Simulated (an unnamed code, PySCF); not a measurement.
This unnamed-code input computes a CCSD(T)/cc-pVDZ energy:

Input for the unnamed code:
```yaml
crystal:
  periodic: [false, false, false]
  atoms:
    - {symbol: O, position_ang: [-0.85177096, -0.26286977, -1.11410600]}
    - {symbol: O, position_ang: [-0.78317183, -0.24781217, 0.26778959]}
    - {symbol: N, position_ang: [0.38790164, 0.11808364, 0.85166684]}
    - {symbol: O, position_ang: [1.29552886, 0.40735875, 0.10110793]}
basis:
  gaussian:
    orbitals: cc-pVDZ
total_charge: -1
magnetization: {spin_polarized: false}
correlation: {method: ccsd_t, electrons: outside_noble_gas}
```

Problem. Write an input for the same energy in PySCF and say what it gives.

Solution. 
```python
from pyscf import gto, scf, mp, cc as ccmod

mol = gto.M(
    atom='''
    O    -0.85177096   -0.26286977   -1.11410600
    O    -0.78317183   -0.24781217    0.26778959
    N     0.38790164    0.11808364    0.85166684
    O     1.29552886    0.40735875    0.10110793
    ''',
    basis='cc-pvdz',
    charge=-1,
    spin=0,
    verbose=4,
)

mf = scf.RHF(mol)
mf.conv_tol = 1e-10
mf.max_cycle = 100
mf.kernel()
mp2 = mp.MP2(mf, frozen=4).run()
cc = ccmod.CCSD(mf, frozen=4)
cc.max_cycle = 100
cc.kernel()
et = cc.ccsd_t()
print(f'E(CCSD(T)) = {cc.e_tot + et:.9f}')
```
It gives -279.59003 Eh, and the unnamed code -279.59002 Eh, a difference of 0.01 mEh.

It need not be the lowest isomer of its formula. Whether it binds its extra electron was not tested at this geometry.
